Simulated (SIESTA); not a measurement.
SIESTA 5.4.2, DFT, PBE, numerical atomic orbitals DZP, PseudoDojo PBE standard norm-conserving (rewritten from UPF to PSML): TaNO, atoms displaced (from the phase in space group 14, mp-4165) (N4O4Ta4), 12 atoms. Basis and mesh were picked for this test and aren't claimed converged.

```
Item                                                      Value
----------------------------  ---------------------------------
cell                          4.98, 5.04, 5.20 Å; 90, 99.6, 90°
distance to the nearest atom                     1.95 to 2.08 Å
task                                                        scf
k mesh                                                    4×4×4
PAO.BasisSize                                               DZP
PAO.EnergyShift                                         0.01 Ry
MeshCutoff                                               300 Ry
ElectronicTemperature                                     300 K
MaxSCFIterations                                            200
SCF.DM.Tolerance                                         0.0001
Diag.ParallelOverK                                         true
SolutionMethod                                 diagon (default)
Diag.Algorithm                     Divide-and-Conquer (default)
SCF.H.Tolerance                              0.001 eV (default)
SCF.Mixer.Variant                              stable (default)
k-points                                                     44
basis orbitals                                              180
electrons                                                    96
real-space mesh                                        54×54×54
```

Settings of this run: SCF.Mixer.Method = Pulay, SCF.Mixer.Weight = 0.05, SCF.Mixer.History = 6, SCF.Mix = Hamiltonian, SCF.Mixer.Restart = 0; 2 ranks.

| iteration | FreeEng (eV) | dDmax | dHmax (eV) |
|---|---|---|---|
| 1 | -9978.420477 | 1.621648 | 13.995579 |
| 2 | -9989.158106 | 0.047572 | 12.373728 |
| 3 | -10021.202762 | 0.425857 | 3.460549 |
| 4 | -10018.483229 | 0.192444 | 5.028700 |
| 5 | -10020.916741 | 0.065387 | 3.322082 |
| 6 | -10018.649556 | 0.047169 | 4.848228 |
| 7 | -10022.297058 | 0.108736 | 1.073619 |
| 8 | -10022.418276 | 0.044545 | 0.525205 |
| 9 | -10022.477889 | 0.017413 | 0.134152 |
| 10 | -10022.479298 | 0.002471 | 0.026054 |
| 11 | -10022.479544 | 0.000952 | 0.020264 |
| 12 | -10022.479664 | 0.000760 | 0.009368 |
| 13 | -10022.479670 | 0.000289 | 0.005445 |
| 14 | -10022.479677 | 0.000326 | 0.004097 |
| 15 | -10022.479678 | 0.000060 | 0.003117 |
| 16 | -10022.479679 | 0.000094 | 0.002600 |
| 17 | -10022.479680 | 0.000040 | 0.002258 |
| 18 | -10022.479681 | 0.000254 | 0.001826 |
| 19 | -10022.479681 | 0.000025 | 0.002044 |
| 20 | -10022.479681 | 0.000056 | 0.001343 |
| 21 | -10022.479681 | 0.000018 | 0.000871 |

It converged after 21 SCF iterations.

Question: Which change of one setting makes this cycle converge in far fewer steps?

Answer: One answer among several that fit: SCF.Mixer.Weight = 0.35 (10 SCF iterations) or SCF.Mixer.Weight = 0.25 (11 SCF iterations), all else kept. The other changes of this size gave: SCF.Mixer.Weight = 0.8 (14); SCF.Mixer.Weight = 0.01 (22); SCF.Mixer.Weight = 0.02 (24). The first change moves the result by: energy equal as printed, forces (largest component) 0.22 meV/Å, pressure under 0.001 GPa. Counts are of single runs.
